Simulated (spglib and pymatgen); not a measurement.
## LaAl2Ag3 in Cmmm

Space group Cmmm (No. 65); a = 5.4576 Å, b = 9.8220 Å, c = 4.5039 Å, α = β = γ = 90.00°

| atom | site | symmetry | x | y | z |
|---|---|---|---|---|---|
| La | 2a | mmm | 0.0000 | 0.0000 | 0.0000 |
| Al | 4f | ..2/m | 0.2500 | 0.2500 | 0.5000 |
| Ag | 4i | m2m | 0.0000 | 0.3220 | 0.0000 |
| Ag | 2c | mmm | 0.0000 | 0.5000 | 0.5000 |

**Question.** Do the factor-group analysis of the Γ-point phonons.

**Answer.** Point group mmm, 6 atoms in the primitive cell, 18 modes. Γ = Ag + B1g + B3g + Au + 4B1u + 5B2u + 5B3u. Acoustic: B1u + B2u + B3u. IR active: 3B1u + 4B2u + 4B3u. Raman active: Ag + B1g + B3g. Silent: Au. (Labels as in phonopy's character tables, standard setting.)

Coordinates from mp-1223006 of the Materials Project (computed, not measured). Analysis: spglib and pymatgen, 0.01 Å.
